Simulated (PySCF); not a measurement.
Gas-phase reaction: (CH3)2SiH2 + SiH4 → 2 CH3SiH3

Computed with PySCF and rigid-rotor harmonic-oscillator thermochemistry at 1 bar. † marks an energy on the PBE0/def2-TZVP geometry and frequencies; other levels use their own. MP2 freezes the core. All species are closed-shell singlets. B3LYP is the form with VWN-RPA correlation. MP2 isn't extrapolated to the basis-set limit; its ΔH°(298 K) is 2.1 kJ in def2-SVP and 2.9 kJ in def2-TZVPP. The harmonic model lacks anharmonicity and excited electronic states, which grow with temperature; levels with a mode under 35 cm⁻¹ are left out. Internal rotation in (CH3)2SiH2, CH3SiH3 is treated as a harmonic vibration of one conformer, which makes the entropy rough.

```
level               ΔE electronic, kJ  ΔH°(298 K), kJ  ΔS°(298 K), J/K  ΔG°(600 K), kJ
------------------  -----------------  --------------  ---------------  --------------
B3LYP/def2-TZVP†                    0               1                9              -4
BLYP/def2-TZVP†                     0               1                9              -5
MP2/def2-SVP†                       1               2                9              -3
MP2/def2-TZVPP†                     2               3                9              -2
PBE/def2-TZVP†                      0               1                9              -4
PBE0/def2-QZVP†                     0               1                9              -4
PBE0/def2-SVP†                      0               1                9              -4
PBE0/def2-TZVP                      0               1                9              -4
r2SCAN/def2-TZVP†                   1               2                9              -3
ωB97M-V/def2-TZVP†                  2               3                9              -3
ωB97X-V/def2-TZVP†                  2               2                9              -3
```
ΔH° is lowest at BLYP/def2-TZVP† and highest at MP2/def2-TZVPP†. No reference value is set beside these.
